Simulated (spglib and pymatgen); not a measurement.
**NdGaO$_{3}$ in Pnma**

Space group Pnma (No. 62); a = 5.616 Å, b = 7.802 Å, c = 5.471 Å, α = β = γ = 90.00°

| atom | site | symmetry | x | y | z |
|---|---|---|---|---|---|
| Nd | 4c | .m. | 0.0518 | 0.2500 | 0.4869 |
| Ga | 4a | -1 | 0.0000 | 0.0000 | 0.0000 |
| O | 8d | 1 | 0.2929 | 0.0468 | 0.2082 |
| O | 4c | .m. | 0.0228 | 0.7500 | 0.0874 |

**Question.** Expand the sites to the full conventional cell.

**Answer.** 20 atoms, in fractional coordinates:

```tsv
atom	x	y	z
Nd	0.0518	0.2500	0.4869
Nd	0.4482	0.7500	0.9869
Nd	0.5518	0.2500	0.0131
Nd	0.9482	0.7500	0.5131
Ga	0.0000	0.0000	0.0000
Ga	0.0000	0.5000	0.0000
Ga	0.5000	0.0000	0.5000
Ga	0.5000	0.5000	0.5000
O	0.2071	0.5468	0.7082
O	0.2071	0.9532	0.7082
O	0.2929	0.0468	0.2082
O	0.2929	0.4532	0.2082
O	0.7071	0.5468	0.7918
O	0.7071	0.9532	0.7918
O	0.7929	0.0468	0.2918
O	0.7929	0.4532	0.2918
O	0.0228	0.7500	0.0874
O	0.4772	0.2500	0.5874
O	0.5228	0.7500	0.4126
O	0.9772	0.2500	0.9126
```

Structure: Materials Project mp-3196, relaxed with DFT. Worked out with spglib and pymatgen to 0.01 Å.
